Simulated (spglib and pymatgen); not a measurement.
**YbGaNi in Pnma**

```cif
data_Ga4Ni4Yb4
_chemical_formula_sum 'Yb4 Ga4 Ni4'
_space_group_name_H-M_alt 'Pnma'
_space_group_IT_number 62
_space_group_name_Hall '-P 2ac 2n'
_cell_length_a 6.92660
_cell_length_b 4.18120
_cell_length_c 7.32715
_cell_angle_alpha 90.000
_cell_angle_beta 90.000
_cell_angle_gamma 90.000
loop_
_atom_site_label
_atom_site_type_symbol
_atom_site_symmetry_multiplicity
_atom_site_Wyckoff_symbol
_atom_site_fract_x
_atom_site_fract_y
_atom_site_fract_z
_atom_site_occupancy
Yb1 Yb 4 c 0.01886 0.25000 0.68625 1
Ga1 Ga 4 c 0.16678 0.25000 0.07717 1
Ni1 Ni 4 c 0.30246 0.25000 0.39564 1
```

### Question
How many optical modes are there at Γ, of which symmetry, and which show in IR and Raman spectra?

### Answer
Point group mmm, 12 atoms in the primitive cell, 36 modes. Γ = 6Ag + 3B1g + 6B2g + 3B3g + 3Au + 6B1u + 3B2u + 6B3u. Acoustic: B1u + B2u + B3u. IR active: 5B1u + 2B2u + 5B3u. Raman active: 6Ag + 3B1g + 6B2g + 3B3g. Silent: 3Au. (Labels as in phonopy's character tables, standard setting.)

### Question
Can this crystal be polar, piezoelectric or chiral, and how many independent tensor components has it?

### Answer
- Point group = mmm
- Centre of inversion = yes
- Chiral (Sohncke) group = no
- Spontaneous polarisation = forbidden
- Dielectric tensor = 3 independent; non-zero ε11, ε22, ε33
- Piezoelectric tensor = all zero
- Elastic tensor = 9 independent; non-zero C11, C12, C13, C22, C23, C33, C44, C55, C66

(Cartesian frame: a along x, b in the xy plane; Voigt indices.)

The structure is the DFT-relaxed one (GGA, GGA+U or r2SCAN) of Materials Project entry mp-1095431. Analysis: spglib and pymatgen, 0.01 Å.
